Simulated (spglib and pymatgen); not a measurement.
**Zr₃Sb in I-4**

Space group I-4 (No. 82); a = b = 11.404 Å, c = 5.713 Å, α = β = γ = 90.00°

| atom | site | symmetry | x | y | z |
|---|---|---|---|---|---|
| Zr | 8g | 1 | 0.0803 | 0.1062 | 0.7894 |
| Zr | 8g | 1 | 0.3578 | 0.0255 | 0.0258 |
| Zr | 8g | 1 | 0.1837 | 0.2157 | 0.2374 |
| Sb | 8g | 1 | 0.2103 | 0.4640 | 0.0286 |

### Question
Generate every atomic position in the conventional cell.

### Answer
32 atoms, in fractional coordinates:

| atom | x | y | z |
|---|---|---|---|
| Zr | 0.0803 | 0.1062 | 0.7894 |
| Zr | 0.1062 | 0.9197 | 0.2106 |
| Zr | 0.3938 | 0.5803 | 0.7106 |
| Zr | 0.4197 | 0.3938 | 0.2894 |
| Zr | 0.5803 | 0.6062 | 0.2894 |
| Zr | 0.6062 | 0.4197 | 0.7106 |
| Zr | 0.8938 | 0.0803 | 0.2106 |
| Zr | 0.9197 | 0.8938 | 0.7894 |
| Zr | 0.0255 | 0.6422 | 0.9742 |
| Zr | 0.1422 | 0.4745 | 0.5258 |
| Zr | 0.3578 | 0.0255 | 0.0258 |
| Zr | 0.4745 | 0.8578 | 0.4742 |
| Zr | 0.5255 | 0.1422 | 0.4742 |
| Zr | 0.6422 | 0.9745 | 0.0258 |
| Zr | 0.8578 | 0.5255 | 0.5258 |
| Zr | 0.9745 | 0.3578 | 0.9742 |
| Zr | 0.1837 | 0.2157 | 0.2374 |
| Zr | 0.2157 | 0.8163 | 0.7626 |
| Zr | 0.2843 | 0.6837 | 0.2626 |
| Zr | 0.3163 | 0.2843 | 0.7374 |
| Zr | 0.6837 | 0.7157 | 0.7374 |
| Zr | 0.7157 | 0.3163 | 0.2626 |
| Zr | 0.7843 | 0.1837 | 0.7626 |
| Zr | 0.8163 | 0.7843 | 0.2374 |
| Sb | 0.0360 | 0.7103 | 0.4714 |
| Sb | 0.2103 | 0.4640 | 0.0286 |
| Sb | 0.2897 | 0.0360 | 0.5286 |
| Sb | 0.4640 | 0.7897 | 0.9714 |
| Sb | 0.5360 | 0.2103 | 0.9714 |
| Sb | 0.7103 | 0.9640 | 0.5286 |
| Sb | 0.7897 | 0.5360 | 0.0286 |
| Sb | 0.9640 | 0.2897 | 0.4714 |

Coordinates from mp-1105139 of the Materials Project (computed, not measured). By spglib and pymatgen, symprec 0.01 Å.
